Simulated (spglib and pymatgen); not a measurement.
```
CELL_PARAMETERS angstrom
      3.84209     2.21823     2.51708
     -3.84209     2.21823     2.51708
      0.00000    -4.43646     2.51708
ATOMIC_POSITIONS crystal
  Rb 0.50000 0.50000 0.50000
  Ru 0.00000 0.00000 0.00000
  F  0.25993 0.25993 0.91880
  F  0.74007 0.74007 0.08120
  F  0.91880 0.25993 0.25993
  F  0.08120 0.74008 0.74008
  F  0.25993 0.91880 0.25993
  F  0.74007 0.08120 0.74008
```

Convert this structure to an XYZ file.


```xyz
8
Lattice="3.8421 2.2182 2.5171 -3.8421 2.2182 2.5171 0.0000 -4.4365 2.5171" Properties=species:S:1:pos:R:3 pbc="T T T"
Rb     0.0000     0.0000     3.7756
Ru     3.8421     2.2182     2.5171
F      0.0000    -2.9231     3.6212
F      0.0000     2.9231     3.9300
F      2.5315     1.4615     3.6212
F     -2.5315    -1.4615     3.9300
F     -2.5315     1.4615     3.6212
F      2.5315    -1.4615     3.9300
```

Structure: Materials Project mp-8014, relaxed with DFT. (spglib and pymatgen; tolerance 0.01 Å.)
